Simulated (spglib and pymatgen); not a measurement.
This cell was written in a non-standard basis with a shifted origin.

```cif
data_Ga2I2Y2
_chemical_formula_sum 'Ga2 I2 Y2'
_space_group_name_H-M_alt 'P 1'
_space_group_IT_number 1
_cell_length_a 12.82023
_cell_length_b 4.17994
_cell_length_c 12.82023
_cell_angle_alpha 70.971
_cell_angle_beta 32.802
_cell_angle_gamma 99.382
loop_
_space_group_symop_operation_xyz
  'x, y, z'
loop_
_atom_site_label
_atom_site_type_symbol
_atom_site_fract_x
_atom_site_fract_y
_atom_site_fract_z
_atom_site_occupancy
Ga1 Ga 0.42736 0.47905 0.63428 1
Ga2 Ga 0.76069 0.42329 0.35670 1
I1 I 0.42736 0.11958 0.99375 1
I2 I 0.76069 0.78276 0.99723 1
Y1 Y 0.09402 0.61743 0.82923 1
Y2 Y 0.09402 0.28491 0.16175 1
```

**Question.** Determine the space group and list the independent atoms.

**Answer.** Trigonal, point group -3m, Pearson symbol hP6; the primitive cell holds 6 atoms. Sites, in one of the equivalent choices of origin:

Space group P-3m1 (No. 164); a = 4.1799 Å, b = 4.1799 Å, c = 12.1197 Å, α = 90.00°, β = 90.00°, γ = 120.00°

```
atom  site  symmetry       x       y       z
----  ----  --------  ------  ------  ------
Y       2c       3m.  0.0000  0.0000  0.1663
Ga      2d       3m.  0.6667  0.3333  0.0279
I       2d       3m.  0.3333  0.6667  0.3316
```

The structure is the DFT-relaxed one (GGA, GGA+U or r2SCAN) of Materials Project entry mp-571210. By spglib and pymatgen, symprec 0.01 Å.
